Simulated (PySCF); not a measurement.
Gas-phase reaction: 2 BBr3 + 3 F2 ⇌ 3 Br2 + 2 BF3

Method: PySCF energies plus ideal-gas RRHO corrections (1 bar). † marks an energy on the PBE0/def2-TZVP geometry and frequencies. MP2 and CCSD(T) freeze the core. All species are closed-shell singlets. Br: all electrons, no relativistic terms. MP2 isn't extrapolated to the basis-set limit; its ΔH°(298 K) is -1755.8 kJ in def2-SVP and -1760.2 kJ in def2-TZVPP. CCSD(T) isn't extrapolated to the basis-set limit; its ΔH°(298 K) is -1713.0 kJ in def2-SVP and -1724.7 kJ in def2-TZVPP. The harmonic model lacks anharmonicity and excited electronic states, which grow with temperature; levels with a mode under 35 cm⁻¹ are left out.

```csv
level,"ΔE electronic, kJ","ΔH°(298 K), kJ","ΔS°(298 K), J/K","ΔG°(1400 K), kJ"
CCSD(T)/def2-TZVPP†,-1740,-1725,-10,-1697
HF/def2-TZVP†,-1990,-1975,-10,-1948
MP2/def2-SVP†,-1771,-1756,-10,-1729
ωB97M-V/def2-TZVP†,-1768,-1752,-10,-1725
ωB97X-V/def2-TZVP†,-1743,-1728,-10,-1701
```
ΔH° is lowest at HF/def2-TZVP† and highest at CCSD(T)/def2-TZVPP†. No reference value is set beside these.
